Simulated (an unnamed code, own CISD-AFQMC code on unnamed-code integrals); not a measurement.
HO, SMILES `[OH+]` (lower triplet) (charge 1, multiplicity 3). The linear singlet lies higher and needs more than one determinant, so no gap is given.

Cartesian coordinates (Å):
```xyz
2

O      0.5203     0.0000     0.0000
H     -0.5203     0.0000     0.0000
```
Charge +1, spin multiplicity 3.

Frozen-core energies in cc-pVTZ from the unnamed code at a geometry from B3LYP-D3(BJ)/def2-TZVP; the HF reference has <S^2> = 2.01 and the T1 diagnostic is 0.009.

| level | energy (Ha) | difference from CCSDTQ (mHa) |
|---|---|---|
| HF | -75.00337 | 166.22 |
| MP2 | -75.14776 | 21.82 |
| CCSD | -75.16605 | 3.53 |
| CCSD(T) | -75.16918 | 0.41 |
| CCSDT | -75.16952 | 0.06 |
| CCSDT(Q) | -75.16959 | 0.00 |
| phaseless AFQMC, CISD trial (own CISD-AFQMC code on the unnamed code integrals; ±0.07 mHa) | -75.16941 | 0.18 |
| CCSDTQ | -75.16959 | 0.00 |
